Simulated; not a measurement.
Si (diamond structure), cell Si64, started from the crystal [in the run: it stayed crystalline; mean temperature 301 K (target 300 K); density 2.25 g/cm³, volume +3 % from the start crystal's; Γ point only, which a denser mesh shifts by -0.7 GPa in pressure and 0.02 eV/Å in forces]. 

Problem. Sketch as numbers the mass-weighted velocity spectrum (vibrational or phonon density of states, unit area over THz) that PBE gives.

Solution. 
| f (THz) | total |
|---|---|
| 0.3 | 0.000 |
| 1.0 | 0.000 |
| 1.7 | 0.000 |
| 2.4 | 0.001 |
| 3.1 | 0.049 |
| 3.8 | 0.20 |
| 4.5 | 0.030 |
| 5.2 | 0.002 |
| 5.9 | 0.11 |
| 6.6 | 0.083 |
| 7.3 | 0.016 |
| 8.1 | 0.094 |
| 8.8 | 0.021 |
| 9.5 | 0.005 |
| 10.2 | 0.065 |
| 10.9 | 0.024 |
| 11.6 | 0.10 |
| 12.3 | 0.12 |
| 13.0 | 0.14 |
| 13.7 | 0.24 |
| 14.4 | 0.078 |
| 15.1 | 0.017 |
| 15.8 | 0.001 |
| 16.6 | 0.001 |
| 17.3 | 0.000 |
Each row is the mean over a bin 0.7 THz wide; the run resolves 0.5 THz. So small a cell holds few wavevectors, so the spectrum is spikier than the bulk's.
